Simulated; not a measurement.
Input and output of a self-consistent single point for a (110) slab of CoAl (cut from a parent of space group no. 221; 10 atoms in the cell) (unnamed code)

Method: PBEsol, PAW files made with PBE (plane waves; the unnamed code).

This input was run:

Input for the unnamed code:
```yaml
# AlCo
crystal:
  lattice:
    - [2.85142000, 0.00000000, 0.00000000]
    - [0.00000000, 4.03251700, 0.00000000]
    - [0.00000000, 0.00000000, 22.06500000]
  atoms:
    - { symbol: Al, position_ang: [1.42571000, 1.00812925, 7.00001093] }
    - { symbol: Co, position_ang: [0.00000000, 3.02438775, 7.00001093] }
    - { symbol: Al, position_ang: [1.42571000, 3.02438775, 9.01620030] }
    - { symbol: Co, position_ang: [0.00000000, 1.00812925, 9.01620030] }
    - { symbol: Al, position_ang: [1.42571000, 1.00812925, 11.03250000] }
    - { symbol: Co, position_ang: [0.00000000, 3.02438775, 11.03250000] }
    - { symbol: Al, position_ang: [1.42571000, 3.02438775, 13.04868938] }
    - { symbol: Co, position_ang: [0.00000000, 1.00812925, 13.04868938] }
    - { symbol: Al, position_ang: [1.42571000, 1.00812925, 15.06498908] }
    - { symbol: Co, position_ang: [0.00000000, 3.02438775, 15.06498908] }
basis:
  ecutwfc: 420.0 eV
kpoints:
  mp_grid:
    grid: [9, 7, 1]
hamiltonian:
  xc: pbesol
  pseudopotentials:
    paw: { folder: ./paw }
    kind: paw
scf:
  occupations:
    method: gaussian
    width: 0.1 eV
output:
  forces: true
  eigenvalues: true
  stress: true
```

The program printed (abridged):

```
WARN the atoms were moved onto the symmetric positions of the space group found under crystal.symmetry.tolerance 1.0e-5 (fractional …
WARN dft: RAYON_NUM_THREADS=1 ignored (pool sized by the plan → 1); use --threads N
Pseudopotentials: kind: paw
Pseudopotential: Al, paw, valence charge 3
Pseudopotential: Co, paw, valence charge 17
Crystal: 10 atoms, lattice volume = 253.712 Å³
Basis set: ecut = 420 eV, 4997 PW (Γ), exchange–correlation on 40×54×300 points (8 copies of the dense FFT grid, shifted against one another)
Bands: 60, of which v1, the nominal top of the filled ones, is band 50 counted from 1 (49 counted from 0)
Symmetry: 8 space group operations
Space group: Pmmm (ITA 47), of the structure as read, at distance tolerance 6.3e-5 Å
k-points: 20 of 63
PAW frozen core: Al, regenerated for the run's functional, and the local potential with it
PAW frozen core: Co, regenerated for the run's functional, and the local potential with it
Initial density: superposition of atomic densities (neutral atoms: chi_scale 0, normalization atom)
Initial wavefunctions: pseudopotential atomic-orbital guess
Eigensolver: davidson
Functional: x = pbesol(κ = 0.804, μ = 0.12345679012345678), c = pbesol(β = 0.046)
SCF iter   1: F=—  HF=-28095.558514 eV  |F-HF|=—  |Δ(HF+E_count)|=         —  Δρ=1.04e-1  dr2=5.41e1  ethr=3.10e-3  ⟨swp⟩=9.7  Hψ=5805  notcnv=0  defer=4
all-band conjugate gradients solve this SCF's bands
preconditioner: auto → LDOS
SCF iter   2: F=—  HF=-28094.890029 eV  |F-HF|=—  |Δ(HF+E_count)|=   6.68e-1  Δρ=1.46e-1  dr2=5.33e1  ethr=3.10e-3  ⟨swp⟩=5.7  Hψ=3259  notcnv=0  defer=70
SCF iter   3: F=—  HF=-28090.498571 eV  |F-HF|=—  |Δ(HF+E_count)|=    4.39e0  Δρ=3.22e-2  dr2=2.73e0  ethr=3.10e-3  ⟨swp⟩=5.2  Hψ=3060  notcnv=0  defer=62
SCF iter   4: F=—  HF=-28090.276903 eV  |F-HF|=—  |Δ(HF+E_count)|=   2.22e-1  Δρ=2.06e-2  dr2=1.19e0  ethr=2.73e-3  ⟨swp⟩=2.9  Hψ=1904  notcnv=0  defer=59
SCF iter   5: F=—  HF=-28090.201772 eV  |F-HF|=—  |Δ(HF+E_count)|=   7.51e-2  Δρ=8.64e-3  dr2=2.27e-1  ethr=1.19e-3  ⟨swp⟩=2.4  Hψ=1640  notcnv=0  defer=60
SCF iter   6: F=—  HF=-28090.203485 eV  |F-HF|=—  |Δ(HF+E_count)|=   1.71e-3  Δρ=4.55e-3  dr2=5.33e-2  ethr=2.27e-4  ⟨swp⟩=2.1  Hψ=1633  notcnv=0  defer=60
SCF iter   7: F=—  HF=-28090.204030 eV  |F-HF|=—  |Δ(HF+E_count)|=   5.46e-4  Δρ=1.89e-3  dr2=9.89e-3  ethr=5.33e-5  ⟨swp⟩=1.9  Hψ=1541  notcnv=0  defer=60
SCF iter   8: F=—  HF=-28090.204248 eV  |F-HF|=—  |Δ(HF+E_count)|=   2.18e-4  Δρ=8.76e-4  dr2=2.20e-3  ethr=9.89e-6  ⟨swp⟩=1.9  Hψ=1467  notcnv=0  defer=60
SCF iter   9: F=—  HF=-28090.204326 eV  |F-HF|=—  |Δ(HF+E_count)|=   7.79e-5  Δρ=1.52e-4  dr2=3.45e-5  ethr=2.20e-6  ⟨swp⟩=1.6  Hψ=1299  notcnv=0  defer=60
SCF iter  10: F=—  HF=-28090.204437 eV  |F-HF|=—  |Δ(HF+E_count)|=   1.11e-4  Δρ=5.16e-5  dr2=6.47e-6  ethr=3.45e-8  ⟨swp⟩=3.1  Hψ=2125  notcnv=0  defer=60
SCF iter  11: F=—  HF=-28090.204450 eV  |F-HF|=—  |Δ(HF+E_count)|=   1.28e-5  Δρ=1.94e-5  dr2=7.33e-7  ethr=6.47e-9  ⟨swp⟩=2.1  Hψ=1570  notcnv=0  defer=60
SCF iter  12: F=-28090.204452 eV  HF=-28090.204452 eV  |F-HF|=3.22e-8  |Δ(HF+E_count)|=   1.60e-6  Δρ=6.31e-6  dr2=8.21e-8  ethr=1.00e-10  ⟨swp⟩=17.6  Hψ=7451  notcnv=0
SCF 1 converged in 12 iterations: F = -28090.204452 eV  dr2 = 8.21e-8
SCF converged after 12 iterations
Free energy (F): -28090.204452 eV
Harris-Foulkes:  -28090.204452 eV  (|F-HF|=3.22e-8)
Internal energy: -28090.167247 eV  (E = F + TS)
E sigma→0 (E₀):  -28090.185850 eV
Entropy (-TS):   -0.037204 eV (-3.720 meV/atom)
Fermi energy:    3.811473 eV
--- Per-component energies (eV) ---
  E_band       = -2437.866059
  E_kinetic    = 1600.315924
  E_local      = -104836.440862  (includes V_loc(G=0)·N_el)
  E_nonlocal   = 2252.753311
  E_hartree    = 51061.851919
  E_xc         = -649.073901
  E_vxc        = -743.458634  (∫ρ·V_xc dr)
  E_paw        = -10003.880190  (= ΣΔE_a)
  E_vpaw       = -2834.747626  (= ΣTr[D̂ρ^β])
  E_aug_tail   = -0.000194  (compensation charges beyond the density's cutoff)
  E_ewald      = 32483.268952
  E_core_change = 1.037793  (= ΣΔE_core)
  E_smearing   = -0.037204  (= −TS)
  E_closure    = 0.000000  (closes the sum)
  Σ components = -28090.204452   (vs F -28090.204452, Δ=0.00e0)
--- Forces (eV/Å), atoms counted from 1 ---
  atom   1  Al     0.00000000    -0.00000000    -0.43623725
  atom   2  Co     0.00000000     0.00000000     0.87990293
  atom   3  Al     0.00000000    -0.00000000    -0.37106915
  atom   4  Co     0.00000000     0.00000000     0.35269222
  atom   5  Al     0.00000000    -0.00000000     0.00000000
  atom   6  Co    -0.00000000     0.00000000     0.00000000
  atom   7  Al     0.00000000     0.00000000     0.37106915
  atom   8  Co     0.00000000    -0.00000000    -0.35269222
  atom   9  Al     0.00000000     0.00000000     0.43623725
  atom  10  Co     0.00000000    -0.00000000    -0.87990293
  max |Σ_I F_I| component: 3.16e-30 eV/Å
--- Stress (GPa, compression-positive) ---
       -5.404303       0.000000      -0.000000
        0.000000      -4.315355      -0.000000
       -0.000000      -0.000000      -2.212895
  P = ⅓ Tr σ = -3.9775 GPa (-39.775 kbar)
  The stress holds the Pulay correction. Without it, at fixed plane waves, as pw.x and ABINIT print it: P = -4.0084 GPa
--- Band table (eV; the first three rows and the last of 20) ---
  k-point 0: bands = ["-90.4808", "-90.3835", "-90.3835", "-90.0626", "-90.0626", "-53.9531", "-53.9355", "-53.9059", "-53.8468", "-53.8444", "-53.8360", "-53.8359", "-53.8224", "-53.8210", "-53.6027", "-53.6027", "-53.4857", "-53.4857", "-53.4423", [...]
  k-point 1: bands = ["-90.4808", "-90.3835", "-90.3835", "-90.0626", "-90.0626", "-53.9534", "-53.9355", "-53.9059", "-53.8464", "-53.8449", "-53.8360", "-53.8359", "-53.8221", "-53.8214", "-53.6027", "-53.6027", "-53.4858", "-53.4858", "-53.4422", [...]
  k-point 2: bands = ["-90.4808", "-90.3835", "-90.3835", "-90.0626", "-90.0626", "-53.9541", "-53.9357", "-53.9059", "-53.8458", "-53.8454", "-53.8360", "-53.8359", "-53.8223", "-53.8213", "-53.6028", "-53.6028", "-53.4860", "-53.4860", "-53.4422", [...]
  k-point 19: bands = ["-90.4779", "-90.3806", "-90.3806", "-90.0598", "-90.0598", "-53.9508", "-53.9466", "-53.9320", "-53.8767", "-53.8767", "-53.8429", "-53.8409", "-53.8191", "-53.8170", "-53.6420", "-53.6420", "-53.4824", "-53.4824", [...]
```

The run converged in 12 iterations.

The starting cell has typed, rounded lattice constants, without a prior relaxation at this level. The slab is cut from that crystal, and its faces are unrelaxed. Its lattice was rescaled by up to half a per cent. Spin polarisation is off.
